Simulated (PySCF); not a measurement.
Gas-phase reaction: 5 GeH2 + 2 HBr = GeBr2 + 4 GeH3

Computed with PySCF (xtb for GFN2) and rigid-rotor harmonic-oscillator thermochemistry at 1 bar. † marks an energy on the PBE0/def2-TZVP geometry and frequencies; other levels use their own. MP2 freezes the core. Open shells (unrestricted): GeH3 (multiplicity 2); the rest are closed-shell singlets. GFN2 has no spin-polarisation term. Br, Ge: all electrons, no relativistic terms. GeH2, GeH3: computed as isolated molecules; such fragments, hydroxides, amides, oligomers or adducts are transient or little studied in the gas. MP2 isn't extrapolated to the basis-set limit.

```tsv
level	ΔH°(298 K), kJ
BLYP/def2-TZVP†	-313
GFN2-xTB	…
HF/def2-TZVP†	-457
M06-2X/def2-TZVP†	-428
MP2/def2-SVP†	-450
PBE0/def2-QZVP†	-430
PBE0/def2-SVP†	…
PBE0/def2-TZVP	…
LDA/def2-TZVP†	-466
ωB97X-V/def2-TZVP†	…
```

Problem. Complete the blanks.

Solution. 
- GFN2-xTB, ΔH°(298 K), kJ: -12
- PBE0/def2-SVP†, ΔH°(298 K), kJ: -432
- PBE0/def2-TZVP, ΔH°(298 K), kJ: -431
- ωB97X-V/def2-TZVP†, ΔH°(298 K), kJ: -384
